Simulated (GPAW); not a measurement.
A self-consistent single point of the (001) slab of AlCo (cut from a parent of space group no. 221; 6 atoms in the cell) with GPAW.

Method of the run: PBE, GPAW PAW datasets PBE (gpaw-data 1.0.1) (plane waves; GPAW).

The change in words: lattice scaled in the plane by 0.98. Reference geometry:
```
AlCo
1.0
    2.77485     0.00000     0.00000
    0.00000     2.77485     0.00000
    0.00000     0.00000    23.04850
Al Co
3 3
Direct
  0.00000   0.00000   0.40826
  0.00000   0.00000   0.53058
  0.00000   0.00000   0.65291
  0.50000   0.50000   0.34709
  0.50000   0.50000   0.46942
  0.50000   0.50000   0.59174
```

Reference input (self-consistent single point, DFT PBE, plane waves, GPAW PAW datasets PBE (gpaw-data 1.0.1)): mode = pw; ecut = 800 eV; xc = PBE; kpts = 12 12 1; mesh shift (steps) = 0 0 0; occupations.name = methfessel-paxton; occupations.width = 0.136 eV; occupations.order = 0; nbands = -12; convergence.density = 1e-05 e/electron; symmetry.symmorphic = false; symmetry.tolerance = 0.0005. This run's input differs from it in these lines:

```diff
@@ -5,4 +5,4 @@
 atoms = Atoms(['Al', 'Al', 'Al', 'Co', 'Co', 'Co'],
-              cell=[[2.774853, 0.000000, 0.000000],
-                    [0.000000, 2.774853, 0.000000],
+              cell=[[2.719356, 0.000000, 0.000000],
+                    [0.000000, 2.719356, 0.000000],
                     [0.000000, 0.000000, 23.048500]],
```

The program printed (abridged):

```
     iter     time        total  log10-change:
                         energy   eigst   dens
iter:   1 --:--:--   -39.482687
iter:   2 --:--:--   -41.580319   -0.32  -1.01
iter:   3 --:--:--   -38.222190   -1.04  -1.10
iter:   4 --:--:--   -36.934016   -1.72  -1.10
iter:   5 --:--:--   -36.780449   -2.35  -1.18
   [... 5 lines left out ...]
iter:  11 --:--:--   -36.329102   -2.76  -1.77
iter:  12 --:--:--   -36.337995   -2.98  -2.01
iter:  13 --:--:--   -36.303476   -2.91  -1.88
iter:  14 --:--:--   -36.297550   -3.02  -2.31
iter:  15 --:--:--   -36.296843c  -3.77  -2.43
iter:  16 --:--:--   -36.298203c  -3.37  -2.52
   [... lines left out ...]
iter:  18 --:--:--   -36.297263c  -4.52  -2.75
iter:  19 --:--:--   -36.296455c  -4.03  -2.80
   [... 8 lines left out ...]
iter:  28 --:--:--   -36.296594c  -6.81  -3.93
iter:  29 --:--:--   -36.296578c  -7.24  -4.05
iter:  30 --:--:--   -36.296633c  -7.19  -4.12
iter:  31 --:--:--   -36.296614c  -7.33  -4.15
iter:  32 --:--:--   -36.296628c  -7.59c -4.31
iter:  33 --:--:--   -36.296591c  -7.67c -4.32
iter:  34 --:--:--   -36.296612c  -7.76c -4.44
iter:  35 --:--:--   -36.296609c  -8.03c -4.77
iter:  36 --:--:--   -36.296605c  -8.35c -4.93
iter:  37 --:--:--   -36.296608c  -8.94c -4.95
iter:  38 --:--:--   -36.296606c  -8.97c -5.09c
Converged after 38 iterations.

Dipole moment: (-0.000000, -0.000000, 0.031840) |e|*Ang

Energy contributions relative to reference atoms: (reference = -133518.399512)

Kinetic:        +76.763921
Potential:      -56.940165
External:        +0.000000
XC:             -55.841897
Entropy (-ST):   -0.054151
Local:           -0.251389
SIC:             +0.000000
--------------------------
Free energy:    -36.323682
Extrapolated:   -36.296606

Showing only first 2 kpts
 Kpt  Band  Eigenvalues  Occupancy
  0    16      1.14990    1.99998
  0    17      1.26397    1.99822
  0    18      1.26397    1.99822
  0    19      1.71683    0.11316

  1    16      1.01889    2.00000
  1    17      1.27217    1.99763
  1    18      1.36855    1.95840
  1    19      1.66180    0.31156

Fermi level: 1.56449

No gap
   [... lines left out ...]
  0 Al    0.00000    0.00000   -0.89254
  1 Al    0.00000    0.00000   -0.38764
  2 Al    0.00000    0.00000    0.78651
  3 Co   -0.00000    0.00000   -0.34100
  4 Co    0.00000    0.00000    0.15388
  5 Co    0.00000    0.00000    0.68106

Stress tensor:
    -0.035408     0.000000     0.000000
     0.000000    -0.035408     0.000000
     0.000000     0.000000    -0.040161
Stress (GPa, Voigt): [-5.6729 -5.6729 -6.4345  0.      0.      0.    ]
```

The run converged in 38 iterations. GPAW prints stress with tension positive. Against the reference run the free energy goes up by 28.0 meV/atom and the largest force goes from 0.923 to 0.893 eV/Å.

The starting cell comes from a database of computed structures (which also holds hypothetical and non-ambient phases and stackings), without a prior relaxation at this level. The slab is cut from that crystal, and its faces are unrelaxed. Its lattice was rescaled in the plane by a random factor within 2.5 % of one. For this run, on top of that: lattice scaled in the plane by 0.98. Spin polarisation is off. The two faces of this cut differ, and no dipole correction was used.

Cost on one core of a shared machine: roughly 4 min.
